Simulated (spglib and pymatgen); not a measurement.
**TlIn4S5Cl in P2₁/m**

Space group P2₁/m (No. 11); a = 9.114 Å, b = 3.995 Å, c = 15.230 Å, α = γ = 90.00°, β = 93.39°

```tsv
atom	site	symmetry	x	y	z
Tl	2e	m	0.3928	0.7500	0.3435
In	2e	m	0.2365	0.2500	0.7938
In	2e	m	0.1313	0.7500	0.5629
In	2e	m	0.3412	0.2500	0.0533
In	2e	m	0.0469	0.7500	0.1455
S	2e	m	0.5323	0.7500	0.1001
S	2e	m	0.8316	0.2500	0.0006
S	2e	m	0.0334	0.7500	0.3998
S	2e	m	0.2068	0.2500	0.2019
S	2e	m	0.6883	0.2500	0.3009
Cl	2e	m	0.3266	0.2500	0.5039
```

**Question.** Describe the stacking of atomic layers parallel to (010) and the surface mesh of an ideal cut.

**Answer.** Surface mesh 9.114 Å × 15.230 Å, angle 93.4°, area 138.57 Å². The stacking repeats (up to a lateral shift) every 3.995 Å. Layers (atoms within 0.1 Å grouped), per mesh:

```
layer  height (Å)         atoms  gap to next (Å)
-----  ----------  ------------  ---------------
1            0.00  Cl In4 S5 Tl             2.00
2            2.00  Cl In4 S5 Tl             2.00
```

Coordinates from mp-1208155 of the Materials Project (computed, not measured). Analysis: spglib and pymatgen, 0.01 Å.
